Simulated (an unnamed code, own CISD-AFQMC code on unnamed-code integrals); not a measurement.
C3HF, SMILES `C#C[C]F` (triplet; the order of the spin states depends on the level) (charge 0, multiplicity 3). This triplet lies 0.27 eV above the relaxed singlet at the level B3LYP/cc-pVTZ // PBE0-D3(BJ)/def2-TZVP (unnamed code); other levels give the other order.

Cartesian coordinates (Å):
SMILES: F[C]C#C
```xyz
5

C      0.7592    -0.4467     0.8590
C      0.0616    -0.0477    -0.0774
C     -0.5599     0.2780    -1.2016
F     -1.6097     0.9960    -1.4708
H      1.3488    -0.7796     1.6802
```
Charge 0, spin multiplicity 3.

Frozen-core correlation energies in cc-pVDZ at a geometry from PBE0-D3(BJ)/def2-TZVP, on an HF energy of -213.47509 Ha (<S^2> = 2.35). Wave-function levels are from the unnamed code, the walk from an own CISD-AFQMC code on the unnamed code integrals (time step 0.005/Ha, trial state from CCSD amplitudes, largest double 0.08).

| level | correlation energy (mHa) |
|---|---|
| MP2 | -481.7 |
| CCSD | -525.8 |
| CCSD(T) | -543.8 |

**Question.** What correlation energy does phaseless AFQMC give, and where does it lie among these levels?

**Answer.** -546.6 ± 0.4 mHa (one standard error). AFQMC minus each level: MP2 -65.0 mHa, CCSD -20.8 mHa, CCSD(T) -2.8 mHa. The trial state is poor here (a large double or spin contamination), so the constraint can bias the walk beyond its error bar.
